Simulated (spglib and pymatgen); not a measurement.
**CsReO₄ in Pnma**

Space group Pnma (No. 62); a = 5.6870 Å, b = 6.0500 Å, c = 14.2421 Å, α = 90.00°, β = 90.00°, γ = 90.00°

```
atom  site  symmetry       x       y       z
----  ----  --------  ------  ------  ------
Cs      4c       .m.  0.0282  0.7500  0.1277
Re      4c       .m.  0.0473  0.2500  0.3812
O       8d         1  0.4842  0.0149  0.1847
O       4c       .m.  0.3454  0.2500  0.4109
O       4c       .m.  0.3780  0.2500  0.0170
```

Q: What layers does a cut along (010) meet, and what is the surface unit cell?

A: Surface mesh 5.687 Å × 14.242 Å, angle 90.0°, area 81.00 Å². The stacking repeats (up to a lateral shift) every 6.050 Å. Layers (atoms within 0.1 Å grouped), per mesh:

```json
[
 {"layer": "1", "height (Å)": "0.00", "atoms": "O2", "formal charge": "-4", "gap to next (Å)": "0.18"},
 {"layer": "2", "height (Å)": "0.18", "atoms": "O2", "formal charge": "-4", "gap to next (Å)": "1.42"},
 {"layer": "3", "height (Å)": "1.60", "atoms": "Cs2 O4 Re2", "formal charge": "+8", "gap to next (Å)": "1.42"},
 {"layer": "4", "height (Å)": "3.02", "atoms": "O2", "formal charge": "-4", "gap to next (Å)": "0.18"},
 {"layer": "5", "height (Å)": "3.20", "atoms": "O2", "formal charge": "-4", "gap to next (Å)": "1.42"},
 {"layer": "6", "height (Å)": "4.63", "atoms": "Cs2 O4 Re2", "formal charge": "+8", "gap to next (Å)": "1.42"}
]
```

With formal charges Cs +1, Re +7, O -2: the layers are charged, but a repeat unit that starts at layer 2 has no dipole, Tasker type II (non-polar for that cut).

The structure is the DFT-relaxed one (GGA, GGA+U or r2SCAN) of Materials Project entry mp-17621. Analysis: spglib and pymatgen, 0.01 Å.
